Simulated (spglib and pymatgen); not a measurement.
## LiAg$_{2}$P$_{3}$H$_{2}$O$_{10}$ in P-1

Space group P-1 (No. 2); a = 7.5726 Å, b = 7.5924 Å, c = 8.3793 Å, α = 72.82°, β = 73.96°, γ = 71.83°

```csv
atom,site,symmetry,x,y,z
Li,2i,1,0.0950,0.2901,0.3323
Ag,2i,1,0.3444,0.5645,0.4026
Ag,2i,1,0.5816,0.7008,0.0154
H,2i,1,0.2270,0.0112,0.1733
H,2i,1,0.6195,0.0067,0.7342
P,2i,1,0.7403,0.2434,0.2684
P,2i,1,0.0993,0.7137,0.0939
P,2i,1,0.2647,0.1707,0.6714
O,2i,1,0.8318,0.2685,0.3935
O,2i,1,0.5712,0.3920,0.2140
O,2i,1,0.6808,0.0474,0.3375
O,2i,1,0.9038,0.2122,0.1056
O,2i,1,0.4368,0.2050,0.6980
O,2i,1,0.1776,0.2939,0.5252
O,2i,1,0.1124,0.1706,0.8460
O,2i,1,0.2366,0.7915,0.1339
O,2i,1,0.1191,0.5056,0.1480
O,2i,1,0.2755,0.0898,0.2170
```

**Question.** Decompose the zone-centre vibrations into irreducible representations and say which are IR or Raman active.

**Answer.** Point group -1, 36 atoms in the primitive cell, 108 modes. Γ = 54Ag + 54Au. Acoustic: 3Au. IR active: 51Au. Raman active: 54Ag. Silent: none. (Labels as in phonopy's character tables, standard setting.)

**Question.** Can this crystal be polar, piezoelectric or chiral, and how many independent tensor components has it?

**Answer.** 
| Quantity | Result |
|---|---|
| Point group | -1 |
| Centre of inversion | yes |
| Chiral (Sohncke) group | no |
| Spontaneous polarisation | forbidden |
| Dielectric tensor | 6 independent; non-zero ε11, ε22, ε33, ε23, ε13, ε12 |
| Piezoelectric tensor | all zero |
| Elastic tensor | 21 independent; non-zero C11, C12, C13, C14, C15, C16, C22, C23, C24, C25, C26, C33, C34, C35, C36, C44, C45, C46, C55, C56, C66 |

(Cartesian frame: a along x, b in the xy plane; Voigt indices.)

Coordinates from mp-695951 of the Materials Project (computed, not measured). (spglib and pymatgen; tolerance 0.01 Å.)
